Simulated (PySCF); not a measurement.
Gas-phase reaction: SnF₄ + H₂ = SnHF₃ + HF

Method: PySCF energies (xtb for GFN2) plus ideal-gas RRHO corrections (1 bar). † marks an energy on the PBE0/def2-TZVP geometry and frequencies; other levels use their own. MP2 freezes the core. All species are closed-shell singlets. Sn: scalar-relativistic def2 core potential, no spin-orbit coupling. SnHF₃: computed as isolated molecules; such fragments, hydroxides, amides, oligomers or adducts are transient or little studied in the gas. MP2 isn't extrapolated to the basis-set limit.

| level | ΔH°(298 K), kJ |
|---|---|
| BLYP/def2-TZVP† | 22 |
| GFN2-xTB | -16 |
| HF/def2-TZVP† | 7 |
| MP2/def2-SVP† | … |
| PBE/def2-TZVP† | … |
| LDA/def2-TZVP† | … |
| ωB97M-V/def2-TZVP† | 14 |
| ωB97X-V/def2-TZVP† | … |

Q: Fill in the missing entries.

A: 
- MP2/def2-SVP†, ΔH°(298 K), kJ: 17
- PBE/def2-TZVP†, ΔH°(298 K), kJ: 16
- LDA/def2-TZVP†, ΔH°(298 K), kJ: 1
- ωB97X-V/def2-TZVP†, ΔH°(298 K), kJ: 18
